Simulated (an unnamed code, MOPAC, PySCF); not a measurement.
Noncovalent pair: CH5NSe (SMILES C[Se]N) (first 8 atoms) with CH4 (SMILES C); geometry from B3LYP-D3(BJ)/def2-TZVP, rigid monomers moved along the line of their centres of mass till N3···H13 is 3.90 Å.
(charge 0, multiplicity 1):
```xyz
13

C     -1.5147    -0.5755    -0.8686
Se    -1.0160    -0.3729     1.0252
N      0.7173    -1.0390     1.0469
H     -1.4872    -1.6245    -1.1563
H     -2.5343    -0.2007    -0.9625
H     -0.8530     0.0149    -1.4988
H      0.7408    -2.0110     0.7644
H      1.3270    -0.4958     0.4482
C      0.3058     0.0926     5.6768
H      0.0474     1.1262     5.4485
H      0.8592     0.0555     6.6148
H     -0.6075    -0.4941     5.7708
H      0.9143    -0.3140     4.8704
```

Interaction energies are E(AB) − E(A) − E(B) at the monomers' geometry in the complex; basis-set methods are counterpoise corrected. Rows marked so take none.

Frozen-core correlation. Filled d and f shells under p-block atoms count as core. Rows in 6-31G*, STO-3G carry no dispersion term and start afresh at each structure (6-31G* with six Cartesian d functions); the Pople sets are all-electron and without relativity. MP2/6-31G* freezes PySCF's default core, which leaves 3d correlated. The state that AM1, PM3 reach isn't checked.

Programs: unnamed code (Gaussian orbitals); MOPAC for AM1, PM3 (differences of heats of formation); PySCF for 6-31G* rows, STO-3G rows, the dispersion terms. Each number belongs to the level named beside it.

| level | interaction energy (meV) |
|---|---|
| AM1 | 0.4 |
| PM3 | -2.5 |
| HF/STO-3G (no counterpoise) | -1.4 |
| PBE0-D3(BJ)/def2-TZVPPD | -22.0 |
| M06-2X/6-31G* (no counterpoise) | -19.6 |
| MP2/6-31G* | -9.2 |
| MP2/6-31G* (no counterpoise) | ? |
| MP2/aug-cc-pVDZ | -17.3 |
| CCSD(T)/aug-cc-pVDZ | -17.0 |

Task: Fill in the missing entries.

Result: 
- MP2/6-31G* (no counterpoise), interaction energy (meV): -17.8

The unnamed code is a first-principles code.
